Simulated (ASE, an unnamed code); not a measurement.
A thermal frame of Be, cell Be96, brought to this temperature after a much hotter stage [in the CHGNet run: it was liquid; mean temperature 1669 K (target 1680 K); density 1.71 g/cm³, volume +8 % from the start crystal's], from MD with the machine-learned potential CHGNet 0.3.0 in ASE at 1680 K. Method: r2SCAN (plane waves, PAW; the unnamed code).

```yaml
plane_wave_cutoff: 500 eV
k-points: one point, (1/4, 1/4, 1/4)
Fermi-Dirac width: 0.145 eV
spin: not polarised; no spin-orbit coupling
```

A check of the k-sampling: on the last frame of the same run a denser mesh moved the PBE forces by 0.067 eV/Å rms, the static pressure by -0.01 GPa and the free energy by -5 meV/atom.

```
CELL_PARAMETERS angstrom
      9.38689     0.00000     0.00000
      0.00000     8.12928     0.00000
      0.00000     0.00000    11.00602
ATOMIC_POSITIONS crystal
  Be 0.84045 0.65260 0.35518
  Be 0.68328 0.76981 0.18464
  Be 0.28082 0.08279 0.31538
  Be 0.92902 0.62974 0.00397
  Be 0.17430 0.84043 0.31885
  Be 0.47448 0.94823 0.41093
  Be 0.69963 0.89334 0.35233
  Be 0.79263 0.29133 0.17902
  Be 0.55224 0.52926 0.84380
  Be 0.12231 0.29980 0.41065
  Be 0.32226 0.35464 0.21680
  Be 0.17304 0.72718 0.60675
  Be 0.89691 0.51088 0.15889
  Be 0.96169 0.86250 0.96919
  Be 0.71459 0.68782 0.94295
  Be 0.20352 0.91816 0.99318
  Be 0.91082 0.33572 0.90677
  Be 0.82121 0.05202 0.15145
  Be 0.99604 0.74724 0.47115
  Be 0.05505 0.61160 0.29150
  Be 0.85906 0.10089 0.76771
  Be 0.09822 0.27872 0.81263
  Be 0.15777 0.54400 0.74648
  Be 0.27981 0.83843 0.79475
  Be 0.64305 0.12866 0.05818
  Be 0.48807 0.44418 0.01788
  Be 0.06108 0.95702 0.15377
  Be 0.38967 0.63346 0.72158
  Be 0.55919 0.36687 0.50252
  Be 0.08222 0.41746 0.57431
  Be 0.40626 0.83506 0.61888
  Be 0.28761 0.89905 0.47635
  Be 0.46914 0.22700 0.88181
  Be 0.19958 0.58784 0.46925
  Be 0.30047 0.24021 0.00423
  Be 0.44470 0.05286 0.74322
  Be 0.49971 0.20615 0.36747
  Be 0.29146 0.52643 0.07538
  Be 0.41473 0.10519 0.14124
  Be 0.10012 0.69965 0.12656
  Be 0.37676 0.47429 0.55406
  Be 0.18162 0.68631 0.91881
  Be 0.31466 0.37799 0.39794
  Be 0.25547 0.17191 0.52606
  Be 0.46814 0.29842 0.66602
  Be 0.03142 0.90434 0.66998
  Be 0.26270 0.26778 0.70334
  Be 0.39860 0.68477 0.46803
  Be 0.55036 0.30337 0.15685
  Be 0.26188 0.09287 0.83261
  Be 0.18396 0.17147 0.15497
  Be 0.33316 0.83310 0.16668
  Be 0.96905 0.29402 0.08728
  Be 0.23251 0.95528 0.64908
  Be 0.62126 0.59722 0.45307
  Be 0.49942 0.49547 0.32870
  Be 0.68134 0.27908 0.88295
  Be 0.56266 0.60090 0.62535
  Be 0.68021 0.33679 0.66614
  Be 0.93486 0.43243 0.36172
  Be 0.09936 0.41721 0.19902
  Be 0.43389 0.00723 0.95774
  Be 0.57825 0.85550 0.03885
  Be 0.60255 0.60528 0.09618
  Be 0.80878 0.72829 0.55749
  Be 0.46622 0.07961 0.55038
  Be 0.89048 0.79237 0.19565
  Be 0.60772 0.07430 0.25742
  Be 0.44714 0.70761 0.95466
  Be 0.60447 0.84826 0.55018
  Be 0.68736 0.05407 0.64467
  Be 0.96137 0.61457 0.66065
  Be 0.10652 0.42417 0.96445
  Be 0.87738 0.98575 0.57250
  Be 0.51213 0.81546 0.81305
  Be 0.64047 0.00271 0.82051
  Be 0.92226 0.95795 0.36027
  Be 0.65674 0.08413 0.47328
  Be 0.76057 0.81116 0.71661
  Be 0.09953 0.17582 0.97950
  Be 0.85572 0.10733 0.95914
  Be 0.04599 0.00569 0.83452
  Be 0.69563 0.30930 0.34673
  Be 0.07299 0.13289 0.65023
  Be 0.93322 0.33969 0.71912
  Be 0.72274 0.42900 0.02712
  Be 0.50963 0.73655 0.27513
  Be 0.00137 0.16647 0.27021
  Be 0.81955 0.45242 0.52630
  Be 0.28525 0.61437 0.28584
  Be 0.89932 0.20796 0.48562
  Be 0.68108 0.52314 0.27291
  Be 0.77636 0.55038 0.76584
  Be 0.07923 0.03757 0.44565
  Be 0.98568 0.56071 0.83722
  Be 0.34669 0.41894 0.85505
```

Give the forces on atoms 12, 31, 54, 66, 91, 92 (eV/Å), the static pressure (no kinetic part).


```csv
atom,Fx Fy Fz
Be12,1.158 0.030 1.182
Be31,-0.005 0.117 0.906
Be54,0.266 3.144 0.040
Be66,-0.240 0.360 1.600
Be91,0.208 0.776 -0.625
Be92,1.749 1.155 -2.557
```
* **static pressure (no kinetic part)**: 3.13 GPa
